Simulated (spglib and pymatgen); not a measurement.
A powder of Sc$_{7}$NiBr$_{12}$ is trigonal.

Simulated powder pattern, Mo Kα, λ = 0.71073 Å (kinematic, ideal powder, no thermal factors, no anomalous dispersion; the 18 strongest lines at most, above 1 %, up to 2θ = 45°):

```tsv
2θ (°)	I/Imax (%)
5.84	8.3
12.86	15
12.91	46
14.91	100
21.11	37
21.17	37
24.79	8.8
24.85	17
24.88	8.5
25.88	6.3
25.99	19
30.07	12
32.89	8.0
33.68	16
33.77	16
36.95	5.4
37.07	11
37.11	5.7
```

Question: What lattice and cell parameters give these lines?

Answer: Centring R, a = 13.9471 Å, b = 13.9471 Å, c = 9.5213 Å, α = 90.00°, β = 90.00°, γ = 120.00°. Lines: 5.84° (1 1 -2 0), 12.86° (0003), 12.91° (4 -3 -1 1)+(1 3 -4 1), 14.91° (3 1 -4 2)+(4 -1 -3 2), 21.11° (4 -3 -1 4)+(1 3 -4 4), 21.17° (2 5 -7 0)+(5 2 -7 0), 24.79° (3 1 -4 5)+(4 -1 -3 5), 24.85° (2 5 -7 3)+(7 -2 -5 3), 24.88° (6 2 -8 1)+(8 -2 -6 1), 25.88° (0006), 25.99° (8 -6 -2 2)+(2 6 -8 2), 30.07° (6 2 -8 4)+(8 -2 -6 4), 32.89° (1 9 -10 1)+(11 -5 -6 1), 33.68° (7 -2 -5 6)+(2 5 -7 6), 33.77° (10 -1 -9 2)+(5 6 -11 2), 36.95° (3 1 -4 8)+(4 -1 -3 8), 37.07° (11 -5 -6 4)+(1 9 -10 4), 37.11° (9 3 -12 0)+(3 9 -12 0). The structure behind the pattern has space group R-3, hexagonal axes (No. 148); the lines alone need not fix it.

Structure: Materials Project mp-1190159, relaxed with DFT. (spglib and pymatgen; tolerance 0.01 Å.)
